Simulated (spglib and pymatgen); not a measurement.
Space group R-3m, hexagonal axes (No. 166); a = 4.414 Å, b = 4.414 Å, c = 24.485 Å, α = 90.00°, β = 90.00°, γ = 120.00°

| atom | site | symmetry | x | y | z |
|---|---|---|---|---|---|
| Er | 3a | -3m | 0.0000 | 0.0000 | 0.0000 |
| Tl | 3b | -3m | 0.0000 | 0.0000 | 0.5000 |
| Te | 6c | 3m | 0.0000 | 0.0000 | 0.2631 |

What layers does a cut along (001) meet, and what is the surface unit cell?

Surface mesh 4.414 Å × 4.414 Å, angle 120.0°, area 16.87 Å². The stacking repeats (up to a lateral shift) every 8.162 Å. Layers (atoms within 0.1 Å grouped), per mesh:

```csv
layer,height (Å),atoms,gap to next (Å)
1,0.00,Te,1.72
2,1.72,Er,1.72
3,3.44,Te,2.36
4,5.80,Tl,2.36
```

Structure: Materials Project mp-1007907, relaxed with DFT. Worked out with spglib and pymatgen to 0.01 Å.
